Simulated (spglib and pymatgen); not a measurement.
## CrSiNi in Pnma

```cif
data_Cr4Ni4Si4
_chemical_formula_sum 'Cr4 Si4 Ni4'
_space_group_name_H-M_alt 'Pnma'
_space_group_IT_number 62
_space_group_name_Hall '-P 2ac 2n'
_cell_length_a 5.76235
_cell_length_b 3.61893
_cell_length_c 6.90324
_cell_angle_alpha 90.000
_cell_angle_beta 90.000
_cell_angle_gamma 90.000
loop_
_atom_site_label
_atom_site_type_symbol
_atom_site_symmetry_multiplicity
_atom_site_Wyckoff_symbol
_atom_site_fract_x
_atom_site_fract_y
_atom_site_fract_z
_atom_site_occupancy
Cr1 Cr 4 c 0.02909 0.25000 0.68102 1
Si1 Si 4 c 0.25581 0.25000 0.37458 1
Ni1 Ni 4 c 0.14703 0.25000 0.05870 1
```

### Question
Do the factor-group analysis of the Γ-point phonons.

### Answer
Point group mmm, 12 atoms in the primitive cell, 36 modes. Γ = 6Ag + 3B1g + 6B2g + 3B3g + 3Au + 6B1u + 3B2u + 6B3u. Acoustic: B1u + B2u + B3u. IR active: 5B1u + 2B2u + 5B3u. Raman active: 6Ag + 3B1g + 6B2g + 3B3g. Silent: 3Au. (Labels as in phonopy's character tables, standard setting.)

Coordinates from mp-1103085 of the Materials Project (computed, not measured). Analysis: spglib and pymatgen, 0.01 Å.
